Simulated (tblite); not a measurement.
C3H9O (SMILES CC(C)[OH2+]), charge +1, singlet, at a GFN2-xTB geometry; GFN1-xTB in tblite.

Input for tblite:
```
$ tblite run mol.xyz --method gfn1 --charge 1 --spin 0 --spin-polarized --json tblite.json --no-restart

# file mol.xyz
13

O      0.08715392     1.33685572    -0.19631696
C     -0.00283550    -0.06602501     0.39656215
H      0.92922117     1.77037076     0.05471356
H      0.00850047     0.04352489     1.48508442
C     -1.31246006    -0.63431421    -0.08968521
C      1.21739225    -0.80065399    -0.09929074
H     -1.33230123    -0.68098198    -1.17526157
H      1.22274367    -0.84897819    -1.18496275
H     -2.16080137    -0.05243261     0.26311362
H      2.13726122    -0.33503360     0.24679442
H     -1.42698001    -1.64464911     0.29232962
H      1.20152459    -1.81747536     0.28234952
H     -0.68898007     1.87676876     0.06085766
```

The log (banner, timings and long lists left out):

```
xTB calculator
 | screened Coulomb repulsion
 | Coulomb electrostatics
 |  * isotropic Klopman-Ohno-Mataga-Nishimoto electrostatics
 |  * onsite third-order electrostatics
 | DFT-D3(BJ) dispersion correction
 | Interactions (1)
 | [1] spin polarization

halogen bonding energy    0.0000000000000E+00 Eh
repulsion energy          1.8099801567879E-01 Eh
dispersion energy        -3.5510485365251E-03 Eh
interaction energy        0.0000000000000E+00 Eh
number of electrons       2.6000000000000E+01 e
integral cutoff           1.9731147476801E+01 bohr

------------------------------------------------------------
  cycle        total energy    energy error   density error
------------------------------------------------------------
      1     -15.36084784167  -1.5538295E+01   3.8541469E-01
      2     -15.40060611712  -3.9758275E-02   2.1372868E-01
      3     -15.40353858834  -2.9324712E-03   3.6259148E-02
      4     -15.40413365825  -5.9506990E-04   5.0678278E-03
      5     -15.40416212699  -2.8468747E-05   1.1269309E-03
      6     -15.40416495395  -2.8269588E-06   2.6264080E-04
      7     -15.40416502966  -7.5708988E-08   1.8438507E-05
------------------------------------------------------------

electronic energy        -1.5581611996803E+01 Eh
total energy             -1.5404165029660E+01 Eh

Post processing:
 | Mayer-Wiberg bond orders

[Info] JSON dump of results written to 'tblite.json'
```
